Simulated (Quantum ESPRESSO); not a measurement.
## Habitual settings against a tight run: Mg₆CdBi (P1, 8 atoms in the cell)

Self-consistent single point.

```
Mg6CdBi
1.0
    5.41801     0.00000     0.00000
    0.00000     3.14015     5.59793
    0.00000    -3.14015     5.59793
Mg Cd Bi
6 1 1
Direct
  0.99535   0.33075   0.83542
  0.99866   0.83014   0.33860
  0.00044   0.33267   0.33242
  0.50303   0.16096   0.66062
  0.49837   0.66107   0.16476
  0.50148   0.17247   0.16420
  0.00151   0.84653   0.84810
  0.50116   0.66542   0.65588
```

Level of theory: PBEsol, SSSP 1.1.2 efficiency (PBE) pseudopotentials (plane waves; Quantum ESPRESSO).

Base settings: ecutwfc = 45 Ry; ecutrho = 360 Ry; occupations = smearing; smearing = fermi-dirac; degauss = 0.0099958 Ry; input_dft = pbesol; K_POINTS = automatic 3 3 3 0 0 0; conv_thr = 1e-10 Ry; mixing_beta = 0.3.

Tight run (finer mesh or higher cutoff; not a proven limit): ecutwfc: 45 Ry → 63 Ry; ecutrho: 360 Ry → 504 Ry; conv_thr: 1e-10 Ry → 7.3e-11 Ry; K_POINTS: automatic 3 3 3 0 0 0 → automatic 5 5 5 0 0 0. It gave Fermi level (on the code's own zero) 5.78 eV; pressure -1.36 GPa; largest force (vector length) 0.168 eV/Å.

Quick runs, as changes from the base:
- A: the base itself
- B: smearing: fermi-dirac → methfessel-paxton; degauss: 0.0099958 Ry → 0.0147 Ry; K_POINTS: automatic 3 3 3 0 0 0 → automatic 4 4 4 1 1 1
- C: ecutwfc: 45 Ry → 31 Ry; ecutrho: 360 Ry → 248 Ry; K_POINTS: automatic 3 3 3 0 0 0 → automatic 4 4 4 0 0 0
- D: ecutwfc: 45 Ry → 22 Ry; ecutrho: 360 Ry → 176 Ry; smearing: fermi-dirac → gaussian; degauss: 0.0099958 Ry → 0.019992 Ry; conv_thr: 1e-10 Ry → 7.3e-06 Ry; K_POINTS: automatic 3 3 3 0 0 0 → automatic 4 4 4 0 0 0

Energies are extrapolated to zero smearing width, which holds to low order in the width alone (under cold and Methfessel-Paxton smearing the free energy itself is taken).

Dashes: pressure of D, not trusted under this conv_thr with d or f elements.

The count of work is k-points × plane waves × bands × iterations; it is no time. Core times come from one kind of shared machine and are given to one figure; runs under 30 s give none.

The starting cell comes from a database of computed structures (which also holds hypothetical and non-ambient phases and stackings), without a prior relaxation at this level. Its atoms were displaced at random from the sites of space group no. 38. Without a gap this mesh is coarse (it stands for a supercell whose shortest vector is 16 Å).

| run | energy less tight (meV/atom) | pressure less tight (GPa) | largest miss in a force vector (eV/Å) | count of work / tight | core time / tight (rough) |
|---|---|---|---|---|---|
| A | -36.5 | -0.52 | 0.050 | 0.13 | 0.2 |
| B | -15.0 | -0.32 | 0.150 | 0.27 | 0.4 |
| C | 51.0 | -2.19 | 0.056 | 0.17 | 0.2 |
| D | 1359.0 | – | 0.046 | 0.063 | 0.07 |

Among the runs at the tight run's level, the energy misses run from 15.0 to 1359.0 meV/atom.

Left out of this page: 2 runs of the series outside the window shown, repeating another row's setting, or not comparable.
